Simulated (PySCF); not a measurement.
Gas-phase reaction: TaOF3 + 2 FO = TaF5 + O3

Method: PySCF energies (xtb for GFN2) plus ideal-gas RRHO corrections (1 bar). † marks an energy on the PBE0/def2-TZVP geometry and frequencies; other levels use their own. MP2 and CCSD(T) freeze the core. Open shells (unrestricted): FO (multiplicity 2, electronic degeneracy 4); the rest are closed-shell singlets. GFN2 has no spin-polarisation term. Spin-orbit splitting is ignored; it lowers the true energy and changes the entropy of FO. Ta: scalar-relativistic def2 core potential, no spin-orbit coupling. TaOF3: computed as isolated molecules; such fragments, hydroxides, amides, oligomers or adducts are transient or little studied in the gas. MP2 isn't extrapolated to the basis-set limit; its ΔH°(298 K) is -581.9 kJ in def2-SVP and -598.3 kJ in def2-TZVPP. CCSD(T) isn't extrapolated to the basis-set limit; its ΔH°(298 K) is -510.3 kJ in def2-SVP and -519.3 kJ in def2-TZVPP. The harmonic model lacks anharmonicity and excited electronic states, which grow with temperature; levels with a mode under 35 cm⁻¹ are left out. Strong static correlation: O3. Soft modes under 120 cm⁻¹ make the harmonic entropy rough for TaF5. Warning, large T1 diagnostic: O3, TaOF3 (CCSD(T)/def2-SVP†, CCSD(T)/def2-TZVPP†).

| level | ΔE electronic, kJ | ΔH°(298 K), kJ | ΔS°(298 K), J/K | ΔG°(1600 K), kJ |
|---|---|---|---|---|
| BLYP/def2-TZVP† | -510 | -503 | -172 | -231 |
| CCSD(T)/def2-SVP† | -517 | -510 | -172 | -239 |
| CCSD(T)/def2-TZVPP† | -527 | -519 | -172 | -248 |
| GFN2-xTB | -898 | -891 | -176 | -616 |
| MP2/def2-SVP† | -589 | -582 | -172 | -311 |
| MP2/def2-TZVPP† | -605 | -598 | -172 | -327 |
| PBE/def2-SVP | -564 | -558 | -172 | -289 |
| PBE/def2-TZVP† | -538 | -531 | -172 | -260 |
| PBE0/def2-TZVP | -495 | -488 | -172 | -217 |
| r2SCAN/def2-TZVP† | -527 | -520 | -172 | -249 |
| ωB97X-V/def2-TZVP† | -497 | -490 | -172 | -218 |
ΔH° is lowest at GFN2-xTB and highest at PBE0/def2-TZVP. No reference value is set beside these.
